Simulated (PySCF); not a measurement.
Gas-phase reaction: C₄H₆ (butadiene) + 2 CH₃ = 3 C₂H₄

Computed with PySCF and rigid-rotor harmonic-oscillator thermochemistry at 1 bar. Table values come from the NASA 1993 polynomials. † marks an energy on the PBE0/def2-TZVP geometry and frequencies; other levels use their own. 6-31G* has spherical d functions here. Open shells (unrestricted): CH₃ (multiplicity 2); the rest are closed-shell singlets.

M06-2X/def2-TZVP† gives ΔH°(298 K) = -243.9 kJ.

Question: What does HF/6-31G* give, and where does the table lie?

Answer: HF/6-31G*: -128.0 kJ. Table: -246.3 kJ.
